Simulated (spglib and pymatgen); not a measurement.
This cell was written in a non-standard basis with a shifted origin.

```xyz
30
Lattice="2.9872 5.1739 14.9174 -2.9872 5.1739 -14.9174 -5.9743 0.0000 -14.9174" Properties=species:S:1:pos:R:3 pbc="T T T"
Ba    -2.7180     6.6905    -7.5401
Ba    -2.7180     3.2412    -9.7867
Ba    -5.7052     4.9659   -19.4919
Ba    -5.7052     4.9659   -14.9988
Ba    -2.7180     3.2412    -2.3280
Ba    -2.7180     6.6905   -12.0333
Ca    -2.7180     3.2412    -6.0574
Ca     0.2691     8.4151     1.4013
O      0.2691     3.4071     5.1307
O     -1.0808     0.7372    -2.3280
O     -4.0679     0.5714    -9.7867
O     -1.3091     7.5040     0.0497
O      0.2691     6.5928     2.7530
O     -5.7052     3.0754   -17.2454
O     -1.1398     2.3301    -4.7057
O     -7.1141     4.1524   -22.3264
O     -1.1398     2.3301     0.0497
O     -2.7180     5.0636     0.0497
O     -1.3681     5.9111    -2.3280
O     -2.7180     5.0636    -4.7057
O     -1.1398     4.1524     2.7530
O     -4.2962     4.1524   -12.1644
O     -2.7180     1.4189    -7.4090
O     -1.3091     7.5040    -4.7057
O     -4.2962     4.1524    -7.4090
O     -4.3552     5.7453    -9.7867
Ru     0.2691     4.9659     6.5131
Ru     0.2691     4.9659     3.7483
Ru    -2.7180     6.6905    -3.7104
Ru    -5.7052     1.5166   -15.8630
```

**Question.** What is the symmetry of this crystal? Give space group, standard cell and sites.

**Answer.** Hexagonal, point group 6/mmm, Pearson symbol hP30; the primitive cell holds 30 atoms. Sites, in one of the equivalent choices of origin:

Space group P6₃/mmc (No. 194); a = b = 5.9743 Å, c = 14.9174 Å, α = β = 90.00°, γ = 120.00°

| atom | site | symmetry | x | y | z |
|---|---|---|---|---|---|
| Ba | 4f | 3m. | 0.3333 | 0.6667 | 0.0994 |
| Ba | 2b | -6m2 | 0.0000 | 0.0000 | 0.2500 |
| Ca | 2a | -3m. | 0.0000 | 0.0000 | 0.0000 |
| Ru | 4f | 3m. | 0.6667 | 0.3333 | 0.1573 |
| O | 12k | .m. | 0.3522 | 0.1761 | 0.0906 |
| O | 6h | mm2 | 0.5160 | 0.0321 | 0.2500 |

Coordinates from mp-6443 of the Materials Project (computed, not measured). Worked out with spglib and pymatgen to 0.01 Å.
